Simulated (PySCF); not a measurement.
Precursor series Zr OH-H. Isolated molecules, 0 K electronic values unless said otherwise. One relaxed conformer stands for each flexible species; it need not be the lowest.

The LUMO from two functionals at the same geometries (PBE-D3(BJ)/def2-SVP), both in PySCF: PBE-D3(BJ)/def2-TZVP and TPSSh-D3(BJ)/def2-TZVP. 

```tsv
species	PBE-D3(BJ)/def2-TZVP (eV)
0 of 4 OH replaced by H ([Zr(OH)4])	-0.64
1 of 4 OH replaced by H ([Zr(OH)3(H)])	-1.08
2 of 4 OH replaced by H ([Zr(OH)2(H)2])	-2.29
3 of 4 OH replaced by H	-2.73
4 of 4 OH replaced by H ([Zr(H)4])	-3.52
```

**Question.** What does TPSSh-D3(BJ)/def2-TZVP give for each?

**Answer.** 
- 0 of 4 OH replaced by H ([Zr(OH)4]): -0.20
- 1 of 4 OH replaced by H ([Zr(OH)3(H)]): -0.55
- 2 of 4 OH replaced by H ([Zr(OH)2(H)2]): -1.74
- 3 of 4 OH replaced by H: -2.17
- 4 of 4 OH replaced by H ([Zr(H)4]): -2.90
Over these rows, drawn at random from the members with no instability flagged (it was tested for open shells, ions and some series alone), PBE minus TPSSh-D3(BJ): mean -0.54 eV, from -0.62 eV to -0.44 eV.
